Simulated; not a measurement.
Run on a (001) slab of ZnS (cut from a parent of space group no. 186; 4 atoms in the cell): self-consistent single point.

Level of theory: PBE (plane waves, PAW).

```
ZnS
1.0
    3.80580     0.00000     0.00000
   -1.90290     3.29592     0.00000
    0.00000     0.00000    19.90040
Zn S
2 2
Direct
  0.34443   0.68195   0.59667
  0.64303   0.31042   0.44555
  0.34637   0.66252   0.40460
  0.66617   0.34511   0.55318
```

Reference input (self-consistent single point, DFT, PBE, plane waves, default PAW files): kpoints.mp_grid.grid = 8 8 1; hamiltonian.xc = pbe; hamiltonian.pseudopotentials = {kind: paw} (the program's default PAW files); scf.occupations.method = fermi_dirac; scf.occupations.width = 0.136 eV. This run's input differs from it in these lines:

```diff
@@ -5,2 +5,3 @@
     - [0.000000, 0.000000, 19.900400]
+  periodic: [true, true, false]
   atoms:
@@ -20,3 +21,2 @@
   eigenvalues: true
-  stress: true
```

Output, abridged:

```
SCF iter   1: F=—  HF=-8443.489620 eV  |F-HF|=—  |Δ(HF+E_count)|=         —  Δρ=1.18e-3  dr2=1.58e-2  ethr=1.77e-3  ⟨swp⟩=14.7  Hψ=6504  notcnv=0
all-band conjugate gradients solve this SCF's bands
preconditioner: auto → LDOS
SCF iter   2: F=—  HF=-8443.494170 eV  |F-HF|=—  |Δ(HF+E_count)|=   4.55e-3  Δρ=1.60e-3  dr2=2.95e-2  ethr=4.39e-5  ⟨swp⟩=3.1  Hψ=2299  notcnv=0
   [... lines left out ...]
SCF iter   5: F=—  HF=-8443.488672 eV  |F-HF|=—  |Δ(HF+E_count)|=   2.55e-5  Δρ=2.80e-5  dr2=8.90e-6  ethr=2.94e-7  ⟨swp⟩=2.7  Hψ=1673  notcnv=0
SCF iter   6: F=—  HF=-8443.488675 eV  |F-HF|=—  |Δ(HF+E_count)|=   2.66e-6  Δρ=1.67e-5  dr2=2.51e-6  ethr=2.47e-8  ⟨swp⟩=2.8  Hψ=1581  notcnv=0
SCF iter   7: F=—  HF=-8443.488675 eV  |F-HF|=—  |Δ(HF+E_count)|=   7.16e-9  Δρ=7.71e-6  dr2=2.60e-7  ethr=6.96e-9  ⟨swp⟩=2.6  Hψ=1391  notcnv=0
SCF iter   8: F=-8443.488675 eV  HF=-8443.488675 eV  |F-HF|=2.72e-8  |Δ(HF+E_count)|=   1.09e-7  Δρ=3.62e-6  dr2=6.04e-8  ethr=2.78e-10  ⟨swp⟩=12.8  Hψ=4978  notcnv=0
SCF 1 converged in 8 iterations: F = -8443.488675 eV  dr2 = 6.04e-8
Free energy (F): -8443.488675 eV
Internal energy: -8443.421826 eV  (E = F + TS)
E sigma→0 (E₀):  -8443.455251 eV
Entropy (-TS):   -0.066849 eV (-16.712 meV/atom)
Fermi energy:    -4.738803 eV
--- Forces (eV/Å), atoms counted from 1 ---
  atom   1  Zn    -0.17642544    -0.03876420    -1.02847962
  atom   2  Zn     0.41249982     0.14698832    -2.71344262
  atom   3  S     -0.46250253    -0.23594805     0.36227336
  atom   4  S      0.22642517     0.12772185     3.37973444
  ° read free of the cell's end (the report's vacuum.weakly_bound_levels)
  °? not known for the slab's own: over its row's bound_up_to_ev there, or no deeper under its free states than its continued_xc_part_ev in size
```

The run converged in 8 iterations. Against the reference run the free energy goes up by 9.2 meV/atom and the largest force goes from 3.420 to 3.390 eV/Å.

The starting cell comes from a database of computed structures (which also holds hypothetical and non-ambient phases and stackings), without a prior relaxation at this level. The slab is cut from that crystal, and its faces are unrelaxed. Its atoms were displaced at random. Spin polarisation is off, though cut faces can carry moments. Forces in this geometry exceed 1 eV/Å.

Keys are those of the program.
